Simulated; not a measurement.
Worked example: self-consistent single point of a sheet of Te3As2 (5 atoms in the cell) in the unnamed code.

Method of the run: PBE-D4, harder PAW files (source: dft) (plane waves; the unnamed code).

```yaml
crystal:
  lattice:
    - [3.89628, 0.00000, 0.00000]
    - [-1.94814, 3.37428, 0.00000]
    - [0.00000, 0.00000, 20.80067]
  atoms:
    - { symbol: As, position: [0.33333, 0.66667, 0.41435] }
    - { symbol: As, position: [0.00000, 0.00000, 0.58565] }
    - { symbol: Te, position: [0.00000, 0.00000, 0.33653] }
    - { symbol: Te, position: [0.66667, 0.33333, 0.50000] }
    - { symbol: Te, position: [0.33333, 0.66667, 0.66347] }
```

Reference input (self-consistent single point, DFT, PBE, plane waves, harder PAW files (source: dft)): basis.ecutwfc = 640 eV; kpoints.mp_grid.grid = 7 7 1; hamiltonian.xc = pbe; hamiltonian.pseudopotentials = {kind: paw, source: dft}; scf.occupations.method = methfessel_paxton; scf.occupations.width = 0.1 eV. This run's input differs from it in these lines:

```diff
@@ -19,2 +19,3 @@
   xc: pbe
+  dispersion: d4
   pseudopotentials:
```

The program printed (abridged):

```
SCF iter   1: F=—  HF=-30661.433757 eV  |F-HF|=—  |Δ(HF+E_count)|=         —  Δρ=1.05e-2  dr2=3.16e-1  ethr=3.98e-4  ⟨swp⟩=1.1  Hψ=2241  notcnv=0
all-band conjugate gradients solve this SCF's bands
preconditioner: auto → Resta (q_TF=auto, 2.214 Å⁻¹)
SCF iter   2: F=—  HF=-30661.425060 eV  |F-HF|=—  |Δ(HF+E_count)|=   8.70e-3  S|Δr|=    0.00e0  Δρ=6.11e-3  dr2=1.53e-1  ethr=3.98e-4  ⟨swp⟩=2.8  Hψ=530  notcnv=0  defer=2
   [... lines left out ...]
SCF iter   6: F=—  HF=-30661.416804 eV  |F-HF|=—  |Δ(HF+E_count)|=   9.44e-5  S|Δr|=    0.00e0  Δρ=4.72e-5  dr2=8.92e-6  ethr=1.80e-7  ⟨swp⟩=2.0  Hψ=474  notcnv=0  defer=3
SCF iter   7: F=—  HF=-30661.416734 eV  |F-HF|=—  |Δ(HF+E_count)|=   7.00e-5  S|Δr|=    0.00e0  Δρ=1.34e-5  dr2=6.11e-7  ethr=1.14e-8  ⟨swp⟩=2.9  Hψ=679  notcnv=0  defer=4
SCF iter   8: F=-30661.416735 eV  HF=-30661.416735 eV  |F-HF|=3.46e-9  |Δ(HF+E_count)|=   5.53e-7  S|Δr|=    0.00e0  Δρ=2.48e-6  dr2=2.65e-8  ethr=1.28e-10  ⟨swp⟩=13.0  Hψ=2113  notcnv=0
SCF 1 converged in 8 iterations: F = -30661.416735 eV  dr2 = 2.65e-8
Stability not checked (fill_not_monotonic)
Free energy (F): -30661.416735 eV
Internal energy: -30661.416735 eV  (E = F + TS)
E sigma→0 (E₀):  -30661.416735 eV
Fermi energy:    3.231242 eV
--- Forces (eV/Å), atoms counted from 1 ---
  atom   1  As     0.00000000     0.00000000    -0.21422164
  atom   2  As    -0.00000000    -0.00000000     0.21422164
  atom   3  Te     0.00000000    -0.00000000    -0.33998476
  atom   4  Te     0.00000000     0.00000000     0.00000000
  atom   5  Te     0.00000000     0.00000000     0.33998476
--- Stress (GPa, compression-positive) ---
        2.292892       0.000000       0.000000
        0.000000       2.292892       0.000000
        0.000000       0.000000       1.794116
  P = ⅓ Tr σ = 2.1266 GPa (21.266 kbar)
  The stress holds the Pulay correction. Without it, at fixed plane waves, as pw.x and ABINIT print it: P = 2.1254 GPa
```

The run converged in 8 iterations. Against the reference run the largest force goes from 0.505 to 0.340 eV/Å and the gap on the mesh stays at 1.031 eV.

The starting cell was generated: these elements placed on a structure prototype, without a prior relaxation; it need not be a known phase or ordering of this composition. Spin-orbit coupling is off.

Keys are those of the unnamed code.
